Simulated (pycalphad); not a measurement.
CALPHAD calculation (pycalphad, COST 507 light-alloy database (1999)), 1 atm. These are 1990s assessments: newer ones move some temperatures and phases. Phase fractions are per mole of atoms.

Q: Give the equilibrium state of Mo-30.98Ti (at.%) at 2600 K.

A: 
```
T = 2600.00 K, P = 101325 Pa, N = 1 mol of atoms
G = -184780 J/mol, H = 92129 J/mol, S = 106.50 J/(mol K)  (SER reference)
chemical potentials (J/mol): Mo -172243, Ti -212710
phase             fraction      x(Mo)      x(Ti)
BCC_A2              0.5062     0.7464     0.2536
LIQUID              0.4938     0.6325     0.3675
```

BCC_A2 is bcc.
